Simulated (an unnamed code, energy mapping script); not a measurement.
# Spin model of LiMnTe2 from collinear orders

How strongly do the moments of LiMnTe2 couple under PBE+U (4 eV)? The plan is to run several orders and fit a Heisenberg model.

Main program and level: unnamed code; PBE with U = 4 eV on Mn d, ortho-atomic projectors; plane waves, U on orthogonalised atomic orbitals unless named otherwise, collinear spin, no spin–orbit coupling.

### 1. The structure

The structure is trigonal, space group P3m1 (No. 156). Conventional cell: a = 4.241 Å, b = 4.241 Å, c = 7.213 Å, α = 90.00°, β = 90.00°, γ = 120.00°. Nearest to Li lie 6 Te at 2.84 to 3.21 Å. Nearest to Mn lie 4 Te at 2.54 to 2.71 Å. Te has 1 Mn at 2.54 Å and 3 Li at 2.84 Å nearest. Nearest to Te lie 3 Mn at 2.71 Å and 3 Li at 3.21 Å. Farther neighbours and most contacts between anions are not listed.

The cell comes from a database of computed structures, and need not be the one that the compound takes in experiment.

The U corrects the self-interaction that lets semilocal functionals spread d and f electrons too far. Its value here is typed, not computed.

### 2. Which atoms carry moments

One run in the crystal's own cell, under PBE with U = 3.6 eV on Mn d, ortho-atomic projectors, shows which elements keep a moment. Transition or f elements with 0.3 μB or more enter the spin model; moments induced on other atoms do not.

The input, input.yaml:

```yaml
crystal:
  lattice:
    - [4.240675937, 0.0, 0.0]
    - [-2.120337969, 3.672533091, 0.0]
    - [0.0, 0.0, 7.213493]
  atoms:
    - { symbol: Li, position: [0.0, 0.0, 0.796971] }
    - { symbol: Mn, position: [0.333333333, 0.666666667, 0.34877], spin: 4.5 }
    - { symbol: Te, position: [0.333333333, 0.666666667, 0.997302] }
    - { symbol: Te, position: [0.666666667, 0.333333333, 0.509657] }
magnetization:
  spin_polarized: true
kpoints:
  mp_grid: { grid: [7, 7, 4] }
hamiltonian:
  xc: pbe
  hubbard:
    sites: [{ species: Mn, l: d, u_eff: 3.6 }]
    projectors: ortho-atomic
scf:
  occupations: { method: fermi_dirac, width: 0.05 }
output:
  eigenvalues: true
```

The run is started by

```sh
$ dft run input.yaml --threads 4 --pin off --max-ram 8192MiB --backend cpu --events-out ev --progress --plain --runs-dir out
```

Numbers of over 12 decimals in the logs are rounded to 6 here.

What it wrote:

```text
Engine: dft, aarch64-unknown-linux-gnu
Pseudopotentials: kind: paw
Pseudopotential: Li, paw, valence charge 3, recommended cutoff 420 eV (normal), Li.paw
Pseudopotential: Mn, paw, valence charge 15, recommended cutoff 420 eV (normal), Mn.paw
Pseudopotential: Te, paw, valence charge 16, recommended cutoff 420 eV (normal), Te.paw
Functional definition: PBE
  parameter kappa = 0.804
  parameter beta = 0.066725
  exchange = pbe_x(kappa = kappa, mu = beta*pi^2/3)
  correlation = pbe_c(beta = beta)
Crystal: 4 atoms, lattice volume = 112.343 Å³
Basis set: ecut = 420 eV, 2191 PW (Γ)
Bands: 33, of which v1, the nominal top of the filled ones, is band 25 counted from 1 (24 counted from 0)
Symmetry: 6 space group operations
Space group: P3m1 (ITA 156), of the structure as read, at distance tolerance 4.8e-5 Å
Magnetic group: BNS 156.49 (UNI 1279), of the structure as read, at distance tolerance 4.8e-5 Å
k-points: 28 of 196 (time reversal used)
Non-local potential: Li, projectors of the file, l = 0: 3, l = 1: 2, l = 2: 1
Non-local potential: Mn, projectors of the file, l = 0: 3, l = 1: 2, l = 2: 3, l = 3: 1
Non-local potential: Te, projectors of the file, l = 0: 2, l = 1: 2, l = 2: 2, l = 3: 2
PAW form: soft (Blöchl's): semilocal exchange-correlation on the pseudo side does not see the compensation charge
PAW one-centre angular grid: Li, 110 points (default); XC on 64 Gauss nodes
PAW one-centre angular grid: Mn, 590 points (default); XC on 64 Gauss nodes
PAW one-centre angular grid: Te, 590 points (default); XC on 64 Gauss nodes
Initial density: superposition of atomic densities (chi_scale 0.1, normalization cell, long waves kept (reshape's long-wave potential 0.05 eV rms))
Starting moments: Σ|m| = 4.5 μB on 1 of 4 sites
Initial wavefunctions: pseudopotential atomic-orbital guess
Functional: x = pbe(κ = 0.804, μ = 0.219515), c = pbe(β = 0.066725)
SCF iter   1: F=—  HF=-18064.260119 eV  |F-HF|=—  |Δ(HF+E_count)|=         —  Δρ=4.63e-2 (↑3.63e-2 ↓4.63e-2)  dr2=8.25e0  dr2_m=7.78e-2  M=4.224 μB ∫|m|=4.458 μB  β_m=1.00  ethr=3.10e-3  ⟨swp⟩=6.9  Hψ=7877  notcnv=0
preconditioner: auto → Kerker (q_TF=auto, 2.384 Å⁻¹)  [metal: Δε(μ)=0.008 eV  Ē_g=8.377 eV  σ=0.050 eV  W_gap=0.04  n_scr=22 (ndim 8)  ℏωp=15.7 eV  f_vac=0.002  D(μ)=3.25/eV (n_scr^D=22)]
spin=Collinear: Kerker preconditioning applied to the charge; magnetization (m = ρ↑ − ρ↓) channel mixes plain (no charge-response kernel on spin).
SCF iter   2: F=—  HF=-18063.666257 eV  |F-HF|=—  |Δ(HF+E_count)|=   5.94e-1  Δρ=2.00e-2 (↑2.00e-2 ↓1.39e-2)  dr2=3.55e-1  dr2_m=2.42e-1  M=4.300 μB ∫|m|=4.903 μB  β_m=1.00  ethr=3.10e-3  ⟨swp⟩=3.0  Hψ=4328  notcnv=0  defer=85
[...]
SCF iter   9: F=—  HF=-18063.636507 eV  |F-HF|=—  |Δ(HF+E_count)|=   7.48e-5  Δρ=1.06e-4 (↑1.06e-4 ↓8.17e-5)  dr2=6.42e-5  dr2_m=3.88e-7  M=4.230 μB ∫|m|=5.212 μB  β_m=0.95  ethr=1.07e-6  ⟨swp⟩=2.0  Hψ=2165  notcnv=0  defer=84
SCF iter  10: F=—  HF=-18063.636513 eV  |F-HF|=—  |Δ(HF+E_count)|=   5.62e-6  Δρ=2.22e-5 (↑2.22e-5 ↓1.96e-5)  dr2=6.76e-6  dr2_m=2.95e-8  M=4.229 μB ∫|m|=5.213 μB  β_m=0.96  ethr=1.28e-7  ⟨swp⟩=2.0  Hψ=2283  notcnv=0  defer=85
SCF iter  11: F=—  HF=-18063.636514 eV  |F-HF|=—  |Δ(HF+E_count)|=   7.02e-7  Δρ=1.54e-5 (↑1.54e-5 ↓1.23e-5)  dr2=2.24e-6  dr2_m=9.33e-9  M=4.229 μB ∫|m|=5.213 μB  β_m=0.98  ethr=1.35e-8  ⟨swp⟩=2.2  Hψ=2419  notcnv=0  defer=85
SCF iter  12: F=—  HF=-18063.636514 eV  |F-HF|=—  |Δ(HF+E_count)|=   1.89e-7  Δρ=9.78e-6 (↑9.78e-6 ↓4.79e-6)  dr2=2.69e-7  dr2_m=9.58e-9  M=4.229 μB ∫|m|=5.213 μB  β_m=0.99  ethr=4.49e-9  ⟨swp⟩=2.0  Hψ=2232  notcnv=0  defer=85
SCF iter  13: F=-18063.636514 eV  HF=-18063.636514 eV  |F-HF|=3.15e-9  |Δ(HF+E_count)|=   1.18e-8  Δρ=2.15e-6 (↑2.15e-6 ↓1.25e-6)  dr2=1.79e-8  dr2_m=6.93e-10  M=4.229 μB ∫|m|=5.213 μB  ethr=2.00e-10  ⟨swp⟩=9.6  Hψ=6112  notcnv=0
SCF 1 converged in 13 iterations: F = -18063.636514 eV  dr2 = 1.79e-8
[...]
SCF converged after 13 iterations
Magnetization: 4.2289 μB (27.1145 up, 22.8855 down)
Absolute magnetization: 5.2175 μB (∫|ρ↑−ρ↓|, with the PAW one-centre terms)
Spin contamination: 0.5643 ħ² per cell (⟨S²⟩ above its minimum at these occupations)
Per-site moments (μB) at R_I (Å): [(-0.00186605, 1.172743), (4.264962, 1.045816), (-0.167207, 1.045816), (-0.091030, 1.117665)]
Free energy (F): -18063.636514 eV
Harris-Foulkes:  -18063.636514 eV  (|F-HF|=3.15e-9)
Internal energy: -18063.614652 eV  (E = F + TS)
E sigma→0 (E₀):  -18063.625583 eV
Entropy (-TS):   -0.021862 eV (-5.465 meV/atom)
Fermi energy:    6.279591 eV
--- Per-component energies (eV) ---
  E_band       = -1028.814687
  E_kinetic    = 679.896991
  E_local      = -5976.096139  (includes V_loc(G=0)·N_el)
  E_nonlocal   = -402.092870
  E_hartree    = 3060.341118
  E_xc         = -369.657938
  E_vxc        = -363.110270  (∫ρ·V_xc dr)
  E_hubbard    = 0.754919  (on-site DFT+U / exact-exchange correction)
  E_vhub       = -8.100983  (the Hubbard potential's part of the band-sum identity)
  E_paw        = -10651.745764  (= ΣΔE_a)
  E_vpaw       = -1079.996114  (= ΣTr[D̂ρ^β])
  E_aug_tail   = -0.000377  (compensation charges beyond the density's cutoff)
  E_ewald      = -4405.014592
  E_smearing   = -0.021862  (= −TS)
  E_closure    = 0.000000  (closes the sum)
  Σ components = -18063.636514   (vs F -18063.636514, Δ=0.00e0)
--- Band table (eV; the first three rows and the last of 56) ---
  k-point 0 ↑: bands = [... 21 lower, 1.4201, 2.3856, 6.4451, 6.4451, 6.8938, 7.2013, 7.2013, 8.9859, ... 4 higher]
  k-point 1 ↑: bands = [... 21 lower, 1.4187, 2.9065, 5.9824, 6.5072, 6.5072, 7.1472, 7.1472, 9.4599, ... 4 higher]
  k-point 2 ↑: bands = [... 21 lower, 1.4174, 3.6278, 5.0129, 6.5836, 6.5836, 7.0787, 7.0787, 9.7005, ... 4 higher]
  k-point 27 ↓: bands = [... 21 lower, 5.0112, 5.6752, 8.3727, 8.6415, 8.8780, 9.1976, 9.4626, 10.7810, ... 4 higher]
Occupation matrices written to <dir>
```

Elapsed: 6.6 s, on 4 threads of Arm Neoverse V2, shared host; peak memory 0.5 GiB.

Spin moment in the sphere by atom:

```csv
atom,spin moment in the sphere (μB)
Li1,0.00
Mn2,4.26
Te3,-0.17
Te4,-0.09
```

The run ends ferromagnetic; Mn carries the moments.

### 3. One set of occupation matrices for all orders

A corrected shell can settle in several orbital fillings. One parallel run, with an occupation width a fifth wider than the orders use, therefore is to supply the occupation matrices. All orders start from them.

input.yaml, the sections that differ from step 2:

```yaml
kpoints:
  mp_grid: { grid: [10, 10, 5] }
hamiltonian:
  xc: pbe
  hubbard:
    sites: [{ species: Mn, l: d, u_eff: 4.0 }]
    projectors: ortho-atomic
scf:
  occupations: { method: fermi_dirac, width: 0.06 }
# crystal, magnetization, output: as in step 2
```

What it wrote:

```text
[...]
Crystal: 4 atoms, lattice volume = 112.343 Å³
Basis set: ecut = 420 eV, 2191 PW (Γ)
Bands: 33, of which v1, the nominal top of the filled ones, is band 25 counted from 1 (24 counted from 0)
Symmetry: 6 space group operations
[...]
k-points: 58 of 500 (time reversal used)
[...]
Starting moments: Σ|m| = 4.5 μB on 1 of 4 sites
[...]
SCF iter   1: F=—  HF=-18064.081771 eV  |F-HF|=—  |Δ(HF+E_count)|=         —  Δρ=3.98e-2 (↑3.64e-2 ↓3.98e-2)  dr2=6.73e0  dr2_m=5.69e-2  M=4.304 μB ∫|m|=4.555 μB  β_m=1.00  ethr=3.10e-3  ⟨swp⟩=6.9  Hψ=16308  notcnv=0
[...]
SCF iter  13: F=-18063.560602 eV  HF=-18063.560602 eV  |F-HF|=1.86e-9  |Δ(HF+E_count)|=   2.84e-8  Δρ=2.29e-6 (↑2.29e-6 ↓1.34e-6)  dr2=1.83e-8  dr2_m=9.91e-10  M=4.172 μB ∫|m|=5.311 μB  ethr=2.00e-10  ⟨swp⟩=9.7  Hψ=12964  notcnv=0
SCF 1 converged in 13 iterations: F = -18063.560602 eV  dr2 = 1.83e-8
[...]
SCF converged after 13 iterations
Magnetization: 4.1715 μB (27.0858 up, 22.9142 down)
Absolute magnetization: 5.3158 μB (∫|ρ↑−ρ↓|, with the PAW one-centre terms)
[...]
Per-site moments (μB) at R_I (Å): [(-0.00542055, 1.172743), (4.290097, 1.045816), (-0.195459, 1.045816), (-0.095881, 1.117665)]
Free energy (F): -18063.560602 eV
[...]
Internal energy: -18063.532291 eV  (E = F + TS)
E sigma→0 (E₀):  -18063.546446 eV
Entropy (-TS):   -0.028311 eV (-7.078 meV/atom)
Fermi energy:    6.282387 eV
[...]
--- Band table (eV; the first three rows and the last of 116) ---
  k-point 0 ↑: bands = [... 21 lower, 1.1712, 2.3875, 6.4490, 6.4490, 6.8870, 7.2130, 7.2130, 8.9893, ... 4 higher]
  k-point 1 ↑: bands = [... 21 lower, 1.1704, 2.7333, 6.2357, 6.4897, 6.4897, 7.1777, 7.1777, 9.3547, ... 4 higher]
  k-point 2 ↑: bands = [... 21 lower, 1.1690, 3.4428, 5.2165, 6.5675, 6.5675, 7.1084, 7.1084, 9.6669, ... 4 higher]
  k-point 57 ↓: bands = [... 21 lower, 4.9635, 5.6271, 8.5061, 8.8056, 8.9410, 9.3502, 9.6115, 10.8622, ... 4 higher]
Occupation matrices written to <dir>
```

Elapsed: 14 s, on 4 threads; peak memory 0.64 GiB; 54 s of CPU time.

This step gave:

```yaml
final_state: ferromagnetic
electrons_in_the_corrected_shells: 5.322 e
largest_moment: 4.29 μB
```

### 4. Run 1 (parallel; cell A, 8 atoms)

The parallel order is the zero of energy for this cell and mesh.

The input, input.yaml:

```yaml
crystal:
  lattice:
    - [-4.240675937, 0.0, 0.0]
    - [-1.0e-09, 7.345066182, 0.0]
    - [2.120337969, -3.672533091, -7.213493]
  atoms:
    - { symbol: Li, position: [0.6015145, 0.6015145, 0.203029] }
    - { symbol: Li, position: [0.1015145, 0.1015145, 0.203029] }
    - { symbol: Mn, position: [0.825615, 0.158948333, 0.65123], spin: 4.5 }
    - { symbol: Mn, position: [0.325615, 0.658948333, 0.65123], spin: 4.5 }
    - { symbol: Te, position: [0.501349, 0.834682333, 0.002698] }
    - { symbol: Te, position: [0.001349, 0.334682333, 0.002698] }
    - { symbol: Te, position: [0.2451715, 0.911838166, 0.490343] }
    - { symbol: Te, position: [0.7451715, 0.411838167, 0.490343] }
magnetization:
  spin_polarized: true
kpoints:
  mp_grid: { grid: [9, 6, 9] }
hamiltonian:
  xc: pbe
  hubbard:
    sites:
      - { species: Mn, l: d, u_eff: 4.0 }
      - { site: 2, l: d, u_eff: 4.0, starting_ns: [{ spin: up, occupation_matrix: mn2_major }, { spin: down, occupation_matrix: mn2_minor }] }
      - { site: 3, l: d, u_eff: 4.0, starting_ns: [{ spin: up, occupation_matrix: mn2_major }, { spin: down, occupation_matrix: mn2_minor }] }
    projectors: ortho-atomic
    occupation_matrices:
      mn2_major:
        matrix:
          - [0.986, 0.0, 0.0, 0.0, 0.0]
          - [0.0, 0.988, 0.0, 0.0, -0.005]
          - [0.0, 0.0, 0.988, -0.005, 0.0]
          - [0.0, 0.0, -0.005, 0.992, 0.0]
          - [0.0, -0.005, 0.0, 0.0, 0.992]
      mn2_minor:
        matrix:
          - [0.113, 0.0, 0.0, 0.0, 0.0]
          - [0.0, 0.076, 0.0, 0.0, 0.032]
          - [0.0, 0.0, 0.076, 0.032, 0.0]
          - [0.0, 0.0, 0.032, 0.057, 0.0]
          - [0.0, 0.032, 0.0, 0.0, 0.057]
scf:
  occupations: { method: fermi_dirac, width: 0.05 }
output:
  eigenvalues: true
  write_density: true
  write_potential: true
  elf: true
  volumetric_format: npy
```

What it wrote:

```text
[...]
Crystal: 8 atoms, lattice volume = 224.686 Å³
Basis set: ecut = 420 eV, 4391 PW (Γ)
Bands: 66, of which v1, the nominal top of the filled ones, is band 50 counted from 1 (49 counted from 0)
Symmetry: 4 space group operations
[...]
k-points: 140 of 486 (time reversal used)
[...]
Starting moments: Σ|m| = 9 μB on 2 of 8 sites
[...]
SCF iter   1: F=—  HF=-36128.402283 eV  |F-HF|=—  |Δ(HF+E_count)|=         —  Δρ=4.40e-2 (↑3.65e-2 ↓4.40e-2)  dr2=1.53e1  dr2_m=1.42e-1  M=8.600 μB ∫|m|=9.029 μB  β_m=1.00  ethr=3.10e-3  ⟨swp⟩=6.7  Hψ=70379  notcnv=0  defer=244
[...]
SCF iter  14: F=-36127.112029 eV  HF=-36127.112029 eV  |F-HF|=1.51e-9  |Δ(HF+E_count)|=   1.26e-8  Δρ=7.13e-7 (↑7.13e-7 ↓5.97e-7)  dr2=4.15e-9  dr2_m=3.72e-11  M=8.361 μB ∫|m|=10.604 μB  ethr=3.01e-11  ⟨swp⟩=1.0  Hψ=46176  notcnv=0
SCF 1 converged in 14 iterations: F = -36127.112029 eV  dr2 = 4.15e-9
[...]
SCF converged after 14 iterations
an eigenvalue changed by more than its tolerance at an iteration that met the thresholds in force, so the SCF went on 1 time: the last check found none over its tolerance
Magnetization: 8.3611 μB (54.1805 up, 45.8195 down)
Absolute magnetization: 10.6132 μB (∫|ρ↑−ρ↓|, with the PAW one-centre terms)
[...]
Per-site moments (μB) at R_I (Å): [(-0.00515671, 1.172743), (-0.00515671, 1.172743), (4.290191, 1.045816), (4.290191, 1.045816), (-0.192480, 1.045816), (-0.192480, 1.045816), (-0.095318, 1.117665), (-0.095318, 1.117665)]
Free energy (F): -36127.112029 eV
[...]
Internal energy: -36127.072486 eV  (E = F + TS)
E sigma→0 (E₀):  -36127.092257 eV
Entropy (-TS):   -0.039543 eV (-4.943 meV/atom)
Fermi energy:    6.274580 eV
[...]
--- Specified on-site occupations, and those of the state reported ---
  electrons in the specified blocks: 10.6500 specified, 10.6443 found
  site 2 (l=d) ↓: largest change of an orbital's occupation 0.0009; electrons 0.3790 specified, 0.3773 found; spectral distance 0.0012
[...]
site 3 (l=d) ↑: largest change of an orbital's occupation 0.0007; electrons 4.9460 specified, 4.9448 found; spectral distance 0.0011
[...]
--- Band table (eV; the first three rows and the last of 280) ---
  k-point 0 ↑: bands = [... 46 lower, 3.6528, 5.2208, 5.3505, 5.7068, 6.1926, 6.4477, 6.4485, 6.8863, ... 12 higher]
  k-point 1 ↑: bands = [... 46 lower, 3.6976, 5.0231, 5.3027, 5.7530, 6.2604, 6.4611, 6.4618, 6.6486, ... 12 higher]
  k-point 2 ↑: bands = [... 46 lower, 3.8188, 4.6607, 5.2036, 5.7082, 6.1183, 6.4121, 6.4972, 6.4979, ... 12 higher]
  k-point 139 ↓: bands = [... 46 lower, 8.4860, 8.4860, 8.8534, 8.8534, 8.9252, 8.9252, 9.2318, 9.2318, ... 12 higher]
Occupation matrices written to <dir>
```

It took 2.9 min on 4 threads; peak memory 3.1 GiB; 11 min of CPU time.

Spin moment in the sphere by atom:

| atom | spin moment in the sphere (μB) |
| --- | --- |
| Li1 | -0.01 |
| Li2 | -0.01 |
| Mn3 | 4.29 |
| Mn4 | 4.29 |
| Te5 | -0.19 |
| Te6 | -0.19 |
| Te7 | -0.10 |
| Te8 | -0.10 |

The run ends ferromagnetic.

Spin density in the ab plane at fractional z = 0.003, with atoms of Te within 0.2 Å of it.

Ten even steps from '_' (-4.30 × 1e-2 e/Å³) to '@' (0.12 × 1e-2 e/Å³), each cell a mean:
```
@@@@%%**--..______::==##%%@@
@@@@##==..__::--..__..++%%@@
@@%%**::__--**##++..__--##%%
@@%%**::__==##****--__--##%%
@@%%**::__==**##**::__--##%%
@@%%##==__..--==--__..++##@@
@@@@%%**--________..==**%%@@
@@@@@@##**==::::--==**%%@@@@
@@@@@@%%%%##******##%%@@@@@@
@@@@@@@@@@%%%%%%%%@@@@@@@@@@
####%%%%@@@@@@@@@@@@@@%%%%##
--==++##%%@@@@@@@@@@%%**++==
__..::==##%%@@@@@@%%**==..__
--::__..++%%@@@@@@##==____::
**++..__--##%%@@%%**::__--**
****--__--##%%@@%%**::__==##
##**::__--##%%@@%%**::__==**
==--__..++%%@@@@%%##==__..--
____..==**%%@@@@@@%%**--..__
::--==**%%@@@@@@@@@@##**==::
****##%%@@@@@@@@@@@@%%%%##**
%%%%@@@@@@@@@@@@@@@@@@@@%%%%
@@@@@@@@%%########%%%%@@@@@@
@@@@@@%%**++======++##%%@@@@
```
Columns run along a (4.2 Å), rows up along b (7.3 Å). Atoms in or near the plane, at fractional coordinates: Te at (0.50, 0.83), Te at (0.00, 0.33).

ELF in the ab plane at fractional z = 0.003, with atoms of Te within 0.2 Å of it. It is the smooth field of the valence electrons, not physical close to the nuclei.

Values, 24 rows by 14 columns, each cell a mean:
```
0.11 0.22 0.48 0.67 0.68 0.59 0.53 0.51 0.54 0.62 0.69 0.63 0.38 0.17
0.14 0.30 0.61 0.70 0.60 0.48 0.36 0.31 0.39 0.52 0.64 0.70 0.51 0.23
0.16 0.35 0.65 0.66 0.52 0.29 0.09 0.04 0.13 0.39 0.56 0.69 0.57 0.27
0.15 0.35 0.64 0.62 0.48 0.20 0.02 0.02 0.05 0.31 0.53 0.66 0.56 0.26
0.12 0.30 0.61 0.62 0.49 0.25 0.06 0.02 0.09 0.36 0.53 0.65 0.52 0.23
0.09 0.23 0.54 0.63 0.55 0.42 0.27 0.21 0.31 0.47 0.58 0.64 0.44 0.17
0.06 0.14 0.41 0.61 0.63 0.56 0.51 0.49 0.52 0.58 0.64 0.57 0.30 0.10
0.04 0.07 0.22 0.45 0.62 0.67 0.66 0.65 0.66 0.67 0.58 0.37 0.15 0.06
0.06 0.06 0.10 0.22 0.41 0.58 0.67 0.69 0.65 0.53 0.35 0.17 0.08 0.06
0.23 0.20 0.15 0.14 0.18 0.29 0.38 0.42 0.36 0.25 0.16 0.13 0.17 0.21
0.53 0.49 0.39 0.27 0.17 0.15 0.16 0.17 0.15 0.15 0.20 0.30 0.43 0.51
0.63 0.65 0.65 0.58 0.40 0.21 0.12 0.09 0.13 0.27 0.46 0.61 0.66 0.64
0.53 0.55 0.63 0.69 0.62 0.37 0.16 0.11 0.21 0.46 0.66 0.68 0.60 0.54
0.29 0.37 0.51 0.64 0.70 0.52 0.24 0.14 0.31 0.62 0.70 0.60 0.47 0.34
0.05 0.14 0.39 0.57 0.69 0.56 0.27 0.15 0.35 0.65 0.66 0.52 0.30 0.10
0.02 0.04 0.31 0.52 0.66 0.56 0.26 0.15 0.34 0.64 0.62 0.48 0.19 0.02
0.02 0.09 0.36 0.53 0.65 0.52 0.23 0.12 0.30 0.61 0.62 0.49 0.25 0.06
0.21 0.31 0.48 0.58 0.64 0.44 0.17 0.09 0.23 0.54 0.63 0.55 0.42 0.27
0.49 0.52 0.59 0.64 0.57 0.30 0.10 0.06 0.14 0.40 0.61 0.63 0.56 0.51
0.65 0.66 0.67 0.59 0.38 0.15 0.06 0.04 0.07 0.22 0.45 0.63 0.67 0.66
0.67 0.64 0.52 0.34 0.17 0.08 0.06 0.06 0.07 0.10 0.22 0.40 0.57 0.65
0.44 0.38 0.26 0.16 0.13 0.15 0.19 0.21 0.18 0.14 0.13 0.18 0.30 0.40
0.16 0.15 0.15 0.21 0.33 0.45 0.52 0.54 0.51 0.41 0.29 0.19 0.15 0.15
0.09 0.13 0.25 0.44 0.60 0.65 0.65 0.64 0.65 0.64 0.55 0.38 0.20 0.11
```
Columns run along a (4.2 Å), rows up along b (7.3 Å). Atoms in or near the plane, at fractional coordinates: Te at (0.50, 0.83), Te at (0.00, 0.33).

(Continued in part 2 of 3.)

[Logs and program files are shortened in this print: banners, set-up blocks, solver, clock and traceback lines can be left out without a mark of their own.]

[Logs are printed without paths, hosts, clocks, repeated set-up lines and the standing remarks that a program may print on its own settings, such as how far it seeks lower states.]

[Hosts, paths, dates, database ids (printed as entryN), source tags and the programs' standing remarks are cut or masked in the printed files.]

[Where a cell is said to come from a database of computed structures, the database is the Materials Project.]
